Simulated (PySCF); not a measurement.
Gas-phase reaction: 3 H3SiSiCl3 + 3 H2 → 5 SiH3Cl + SiCl4

Computed with PySCF (xtb for GFN2) and rigid-rotor harmonic-oscillator thermochemistry at 1 bar. † marks an energy on the PBE0/def2-TZVP geometry and frequencies; other levels use their own. CCSD(T) freezes the core. 6-31G* has spherical d functions here. All species are closed-shell singlets. B3LYP is the form with VWN-RPA correlation. H3SiSiCl3: computed as isolated molecules; such fragments, hydroxides, amides, oligomers or adducts are transient or little studied in the gas. CCSD(T) isn't extrapolated to the basis-set limit. The harmonic model lacks anharmonicity and excited electronic states, which grow with temperature; levels with a mode under 35 cm⁻¹ are left out. Internal rotation in H3SiSiCl3 is treated as a harmonic vibration of one conformer, which makes the entropy rough.

```json
[
 {"level": "B3LYP/def2-TZVP†", "ΔE electronic, kJ": "-62", "ΔH°(298 K), kJ": "-42", "ΔS°(298 K), J/K": "65", "ΔG°(2000 K), kJ": "-54"},
 {"level": "BLYP/def2-TZVP†", "ΔE electronic, kJ": "-47", "ΔH°(298 K), kJ": "-26", "ΔS°(298 K), J/K": "65", "ΔG°(2000 K), kJ": "-38"},
 {"level": "CCSD(T)/def2-SVP†", "ΔE electronic, kJ": "-63", "ΔH°(298 K), kJ": "-43", "ΔS°(298 K), J/K": "65", "ΔG°(2000 K), kJ": "-55"},
 {"level": "GFN2-xTB", "ΔE electronic, kJ": "-375", "ΔH°(298 K), kJ": "-349", "ΔS°(298 K), J/K": "28", "ΔG°(2000 K), kJ": "-299"},
 {"level": "HF/6-31G*", "ΔE electronic, kJ": "-149", "ΔH°(298 K), kJ": "-122", "ΔS°(298 K), J/K": "79", "ΔG°(2000 K), kJ": "-155"},
 {"level": "HF/def2-TZVP†", "ΔE electronic, kJ": "-149", "ΔH°(298 K), kJ": "-128", "ΔS°(298 K), J/K": "65", "ΔG°(2000 K), kJ": "-141"},
 {"level": "M06-2X/def2-TZVP†", "ΔE electronic, kJ": "-29", "ΔH°(298 K), kJ": "-9", "ΔS°(298 K), J/K": "65", "ΔG°(2000 K), kJ": "-21"},
 {"level": "PBE0/def2-QZVP†", "ΔE electronic, kJ": "-26", "ΔH°(298 K), kJ": "-6", "ΔS°(298 K), J/K": "65", "ΔG°(2000 K), kJ": "-18"},
 {"level": "r2SCAN/def2-TZVP†", "ΔE electronic, kJ": "-7", "ΔH°(298 K), kJ": "14", "ΔS°(298 K), J/K": "65", "ΔG°(2000 K), kJ": "2"},
 {"level": "LDA/def2-TZVP†", "ΔE electronic, kJ": "25", "ΔH°(298 K), kJ": "45", "ΔS°(298 K), J/K": "65", "ΔG°(2000 K), kJ": "33"},
 {"level": "ωB97X-V/def2-TZVP†", "ΔE electronic, kJ": "-32", "ΔH°(298 K), kJ": "-12", "ΔS°(298 K), J/K": "65", "ΔG°(2000 K), kJ": "-24"}
]
```
ΔH° is lowest at GFN2-xTB and highest at LDA/def2-TZVP†. No reference value is set beside these.
